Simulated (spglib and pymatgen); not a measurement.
The cell below is in an arbitrary setting: basis, origin, orientation and order of atoms are not standard.

```cif
data_La4O14Pt4
_chemical_formula_sum 'La4 O14 Pt4'
_space_group_name_H-M_alt 'P 1'
_space_group_IT_number 1
_cell_length_a 7.45537
_cell_length_b 12.91308
_cell_length_c 7.45537
_cell_angle_alpha 54.736
_cell_angle_beta 120.000
_cell_angle_gamma 150.000
loop_
_space_group_symop_operation_xyz
  'x, y, z'
loop_
_atom_site_label
_atom_site_type_symbol
_atom_site_fract_x
_atom_site_fract_y
_atom_site_fract_z
_atom_site_occupancy
La1 La 0.04089 0.78938 0.34180 1
La2 La 0.04089 0.28938 0.34180 1
La3 La 0.54089 0.28938 0.34180 1
La4 La 0.54089 0.28938 0.84180 1
O1 O 0.54089 0.70764 0.17354 1
O2 O 0.54089 0.41438 0.46680 1
O3 O 0.12741 0.70764 0.76006 1
O4 O 0.95437 0.87112 0.92354 1
O5 O 0.95437 0.12112 0.76006 1
O6 O 0.54089 0.45764 0.92354 1
O7 O 0.12741 0.45764 0.51006 1
O8 O 0.54089 0.12112 0.76006 1
O9 O 0.95437 0.87112 0.51006 1
O10 O 0.54089 0.16438 0.21680 1
O11 O 0.12741 0.70764 0.17354 1
O12 O 0.95437 0.12112 0.17354 1
O13 O 0.54089 0.87112 0.51006 1
O14 O 0.12741 0.45764 0.92354 1
Pt1 Pt 0.04089 0.78938 0.84180 1
Pt2 Pt 0.54089 0.78938 0.34180 1
Pt3 Pt 0.04089 0.28938 0.84180 1
Pt4 Pt 0.54089 0.78938 0.84180 1
```

**Question.** What is the symmetry of this crystal? Give space group, standard cell and sites.

**Answer.** Cubic, point group m-3m, Pearson symbol cF88; the primitive cell holds 22 atoms. Sites, in one of the equivalent choices of origin:

Space group Fd-3m, origin choice 1 (No. 227); a = b = c = 10.5435 Å, α = β = γ = 90.00°

| atom | site | symmetry | x | y | z |
|---|---|---|---|---|---|
| La | 16d | .-3m | 0.6250 | 0.6250 | 0.6250 |
| Pt | 16c | .-3m | 0.1250 | 0.1250 | 0.1250 |
| O | 48f | 2.mm | 0.0000 | 0.0000 | 0.2067 |
| O | 8b | -43m | 0.5000 | 0.5000 | 0.5000 |

Coordinates from mp-755026 of the Materials Project (computed, not measured). (spglib and pymatgen; tolerance 0.01 Å.)
